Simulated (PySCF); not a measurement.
Gas-phase reaction: TaCl4NH2 + NH2 ⇌ TaCl3NH + NH3 + Cl

Method: PySCF energies plus ideal-gas RRHO corrections (1 bar). † marks an energy on the PBE0/def2-TZVP geometry and frequencies; other levels use their own. Open shells (unrestricted): NH2 (multiplicity 2), Cl (multiplicity 2); the rest are closed-shell singlets. Spin-orbit splitting is ignored; it lowers the true energy and changes the entropy of Cl. B3LYP is the form with VWN-RPA correlation. Ta: scalar-relativistic def2 core potential, no spin-orbit coupling. TaCl4NH2, TaCl3NH: computed as isolated molecules; such fragments, hydroxides, amides, oligomers or adducts are transient or little studied in the gas.

| level | ΔH°(298 K), kJ |
|---|---|
| B3LYP/def2-TZVP† | 91 |
| BLYP/def2-TZVP† | ___ |
| PBE/def2-SVP | ___ |
| PBE0/def2-TZVP | ___ |
| LDA/def2-TZVP† | 143 |
| ωB97M-V/def2-TZVP† | 113 |

Problem. What belongs in the gaps?

Solution. 
- BLYP/def2-TZVP†, ΔH°(298 K), kJ: 83
- PBE/def2-SVP, ΔH°(298 K), kJ: 118
- PBE0/def2-TZVP, ΔH°(298 K), kJ: 111
